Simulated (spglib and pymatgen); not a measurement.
CeNi$_{2}$ structure problem

An unreduced description of a crystal follows.

```cif
data_Ce2Ni4
_chemical_formula_sum 'Ce2 Ni4'
_space_group_name_H-M_alt 'P 1'
_space_group_IT_number 1
_cell_length_a 8.72213
_cell_length_b 7.12159
_cell_length_c 5.03572
_cell_angle_alpha 45.000
_cell_angle_beta 73.221
_cell_angle_gamma 114.095
loop_
_space_group_symop_operation_xyz
  'x, y, z'
loop_
_atom_site_label
_atom_site_type_symbol
_atom_site_fract_x
_atom_site_fract_y
_atom_site_fract_z
_atom_site_occupancy
Ce1 Ce 0.60218 0.01926 0.96206 1
Ce2 Ce 0.10218 0.26926 0.46206 1
Ni1 Ni 0.85218 0.14426 0.21206 1
Ni2 Ni 0.35218 0.14426 0.21206 1
Ni3 Ni 0.35218 0.14426 0.71206 1
Ni4 Ni 0.85218 0.64426 0.71206 1
```

Q: What is the symmetry of this crystal? Give space group, standard cell and sites.

A: Cubic, point group m-3m, Pearson symbol cF24, cubic Laves (MgCu2 type) structure; the primitive cell holds 6 atoms. Sites, in one of the equivalent choices of origin:

Space group Fd-3m, origin choice 1 (No. 227); a = b = c = 7.1216 Å, α = β = γ = 90.00°

```
atom  site  symmetry       x       y       z
----  ----  --------  ------  ------  ------
Ce      8b      -43m  0.5000  0.5000  0.5000
Ni     16c      .-3m  0.1250  0.1250  0.1250
```

Coordinates from mp-1654 of the Materials Project (computed, not measured). Analysis: spglib and pymatgen, 0.01 Å.
